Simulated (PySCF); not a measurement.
Gas-phase reaction: 4 SiH2ClNH2 + SiH2 → 2 N + 4 SiH3Cl + SiH2(NH2)2

Computed with PySCF (xtb for GFN2) and rigid-rotor harmonic-oscillator thermochemistry at 1 bar. † marks an energy on the PBE0/def2-TZVP geometry and frequencies; other levels use their own. CCSD(T) freezes the core. 6-31G* has spherical d functions here. Open shells (unrestricted): N (multiplicity 4); the rest are closed-shell singlets. GFN2 has no spin-polarisation term. B3LYP is the form with VWN-RPA correlation. No R ln 2 is added for the mirror-image form of SiH2(NH2)2. SiH2ClNH2, SiH2(NH2)2: computed as isolated molecules; such fragments, hydroxides, amides, oligomers or adducts are transient or little studied in the gas. CCSD(T) isn't extrapolated to the basis-set limit; its ΔH°(298 K) is 784.3 kJ in def2-SVP and 869.5 kJ in def2-TZVPP. The harmonic model lacks anharmonicity and excited electronic states, which grow with temperature; levels with a mode under 35 cm⁻¹ are left out. Internal rotation in SiH2ClNH2, SiH2(NH2)2 is treated as a harmonic vibration of one conformer, which makes the entropy rough.

| level | ΔE electronic, kJ | ΔH°(298 K), kJ | ΔS°(298 K), J/K | ΔG°(1000 K), kJ |
|---|---|---|---|---|
| B3LYP/6-31G* | 926 | 884 | 218 | 665 |
| BLYP/def2-TZVP† | 996 | 953 | 216 | 737 |
| CCSD(T)/def2-TZVPP† | 912 | 870 | 216 | 654 |
| GFN2-xTB | 1535 | 1495 | 197 | 1297 |
| HF/6-31G* | 392 | 348 | 218 | 130 |
| HF/def2-TZVP† | 436 | 393 | 216 | 177 |
| M06-2X/def2-TZVP† | 986 | 943 | 216 | 727 |
| PBE/def2-SVP | 1038 | 997 | 217 | 780 |
| PBE0/def2-SVP† | 970 | 927 | 216 | 711 |
| r2SCAN/def2-TZVP† | 944 | 902 | 216 | 686 |
| ωB97X-V/def2-TZVP† | 973 | 930 | 216 | 714 |
ΔH° is lowest at HF/6-31G* and highest at GFN2-xTB. No reference value is set beside these.
